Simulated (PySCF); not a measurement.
Gas-phase reaction: WOF4 + F2O ⇌ WF6 + O2

Computed with PySCF and rigid-rotor harmonic-oscillator thermochemistry at 1 bar. † marks an energy on the PBE0/def2-TZVP geometry and frequencies. CCSD(T) freezes the core. Open shells (unrestricted): O2 (multiplicity 3); the rest are closed-shell singlets. B3LYP is the form with VWN-RPA correlation. W: scalar-relativistic def2 core potential, no spin-orbit coupling. CCSD(T) isn't extrapolated to the basis-set limit. Warning, large T1 diagnostic: WF6, WOF4 (CCSD(T)/def2-SVP†).

```json
[
 {"level": "B3LYP/def2-TZVP†", "ΔH°(298 K), kJ": "[?]"},
 {"level": "CCSD(T)/def2-SVP†", "ΔH°(298 K), kJ": "[?]"},
 {"level": "M06-2X/def2-TZVP†", "ΔH°(298 K), kJ": "[?]"},
 {"level": "r2SCAN/def2-TZVP†", "ΔH°(298 K), kJ": "-404"},
 {"level": "LDA/def2-TZVP†", "ΔH°(298 K), kJ": "-367"},
 {"level": "ωB97M-V/def2-TZVP†", "ΔH°(298 K), kJ": "-382"},
 {"level": "ωB97X-V/def2-TZVP†", "ΔH°(298 K), kJ": "-393"}
]
```

Problem. Fill in the missing entries.

Solution. 
- B3LYP/def2-TZVP†, ΔH°(298 K), kJ: -383
- CCSD(T)/def2-SVP†, ΔH°(298 K), kJ: -389
- M06-2X/def2-TZVP†, ΔH°(298 K), kJ: -381
